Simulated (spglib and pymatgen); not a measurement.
```cif
data_Eu2P4Rh4
_chemical_formula_sum 'Eu2 P4 Rh4'
_space_group_name_H-M_alt 'I4/mmm'
_space_group_IT_number 139
_space_group_name_Hall '-I 4 2'
_cell_length_a 4.02188
_cell_length_b 4.02188
_cell_length_c 9.91195
_cell_angle_alpha 90.000
_cell_angle_beta 90.000
_cell_angle_gamma 90.000
loop_
_atom_site_label
_atom_site_type_symbol
_atom_site_symmetry_multiplicity
_atom_site_Wyckoff_symbol
_atom_site_fract_x
_atom_site_fract_y
_atom_site_fract_z
_atom_site_occupancy
Eu1 Eu 2 a 0.00000 0.00000 0.00000 1
P1 P 4 e 0.00000 0.00000 0.38438 1
Rh1 Rh 4 d 0.00000 0.50000 0.25000 1
```

### Question
List the strongest reflections for Cu Kα1 radiation (λ = 1.54056 Å).

### Answer
Simulated powder pattern, Cu Kα1, λ = 1.54056 Å (kinematic, ideal powder, no thermal factors, no anomalous dispersion; the 30 strongest lines at most, above 1 %, up to 2θ = 90°):

```csv
2θ (°),d (Å),I/Imax (%),hkl
17.88,4.956,3.4,(002)
23.86,3.727,23,(101)
35.12,2.553,28,(103)
36.22,2.478,17,(004)
36.39,2.467,100,(112)
45.04,2.011,35,(200)
48.70,1.868,4.0,(114)
51.34,1.778,11,(105)
51.60,1.770,6.3,(211)
58.37,1.580,13,(213)
59.12,1.561,16,(204)
65.26,1.428,15,(116)
65.60,1.422,11,(220)
70.44,1.336,1.8,(107)
70.66,1.332,8.5,(215)
70.87,1.329,1.2,(301)
76.64,1.242,2.8,(303)
76.88,1.239,3.4,(008)
77.30,1.233,7.2,(224)
77.40,1.232,21,(312)
85.81,1.131,1.5,(314)
87.63,1.113,2.1,(217)
87.83,1.111,2.5,(305)
88.04,1.108,1.4,(321)
```

Coordinates from mp-8582 of the Materials Project (computed, not measured). (spglib and pymatgen; tolerance 0.01 Å.)
